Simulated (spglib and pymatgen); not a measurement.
ZrIn in P4/mmm

```cif
data_InZr
_chemical_formula_sum 'Zr1 In1'
_space_group_name_H-M_alt 'P4/mmm'
_space_group_IT_number 123
_space_group_name_Hall '-P 4 2'
_cell_length_a 3.14065
_cell_length_b 3.14065
_cell_length_c 4.45410
_cell_angle_alpha 90.000
_cell_angle_beta 90.000
_cell_angle_gamma 90.000
loop_
_atom_site_label
_atom_site_type_symbol
_atom_site_symmetry_multiplicity
_atom_site_Wyckoff_symbol
_atom_site_fract_x
_atom_site_fract_y
_atom_site_fract_z
_atom_site_occupancy
Zr1 Zr 1 a 0.00000 0.00000 0.00000 1
In1 In 1 d 0.50000 0.50000 0.50000 1
```

Task: Describe the stacking of atomic layers parallel to (110) and the surface mesh of an ideal cut.

Result: Surface mesh 4.442 Å × 4.454 Å, angle 90.0°, area 19.78 Å². The stacking repeats (up to a lateral shift) every 2.221 Å. Layers (atoms within 0.1 Å grouped), per mesh:

```
layer  height (Å)  atoms  gap to next (Å)
-----  ----------  -----  ---------------
1            0.00  In Zr             2.22
```

The structure is the DFT-relaxed one (GGA, GGA+U or r2SCAN) of Materials Project entry mp-1207380. (spglib and pymatgen; tolerance 0.01 Å.)
